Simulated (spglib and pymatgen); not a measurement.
```yaml
crystal:
  lattice:
    - [7.17292, 0.00000, 0.00000]
    - [0.00000, 9.11777, 0.00000]
    - [0.00000, 0.00000, 6.39435]
  atoms:
    - { symbol: Ho, position: [0.67530, 0.06295, 0.32238] }
    - { symbol: Ho, position: [0.32470, 0.93705, 0.67762] }
    - { symbol: Ho, position: [0.82470, 0.93705, 0.82238] }
    - { symbol: Ho, position: [0.17530, 0.06295, 0.17762] }
    - { symbol: Ho, position: [0.17530, 0.43705, 0.17762] }
    - { symbol: Ho, position: [0.82470, 0.56295, 0.82238] }
    - { symbol: Ho, position: [0.32470, 0.56295, 0.67762] }
    - { symbol: Ho, position: [0.67530, 0.43705, 0.32238] }
    - { symbol: Ho, position: [0.53665, 0.25000, 0.87267] }
    - { symbol: Ho, position: [0.46335, 0.75000, 0.12733] }
    - { symbol: Ho, position: [0.96335, 0.75000, 0.37267] }
    - { symbol: Ho, position: [0.03665, 0.25000, 0.62733] }
    - { symbol: Ir, position: [0.88636, 0.25000, 0.03761] }
    - { symbol: Ir, position: [0.11364, 0.75000, 0.96239] }
    - { symbol: Ir, position: [0.61364, 0.75000, 0.53761] }
    - { symbol: Ir, position: [0.38636, 0.25000, 0.46239] }
```

Task: Give it as an XYZ file.

Result: 
```xyz
16
Lattice="7.1729 0.0000 0.0000 0.0000 9.1178 0.0000 0.0000 0.0000 6.3944" Properties=species:S:1:pos:R:3 pbc="T T T"
Ho     4.8439     0.5740     2.0614
Ho     2.3290     8.5438     4.3329
Ho     5.9155     8.5438     5.2586
Ho     1.2574     0.5740     1.1358
Ho     1.2574     3.9849     1.1358
Ho     5.9155     5.1328     5.2586
Ho     2.3290     5.1328     4.3329
Ho     4.8439     3.9849     2.0614
Ho     3.8493     2.2794     5.5802
Ho     3.3236     6.8383     0.8142
Ho     6.9100     6.8383     2.3830
Ho     0.2629     2.2794     4.0114
Ir     6.3578     2.2794     0.2405
Ir     0.8151     6.8383     6.1539
Ir     4.4016     6.8383     3.4377
Ir     2.7713     2.2794     2.9567
```

Coordinates from mp-1189120 of the Materials Project (computed, not measured). Worked out with spglib and pymatgen to 0.01 Å.
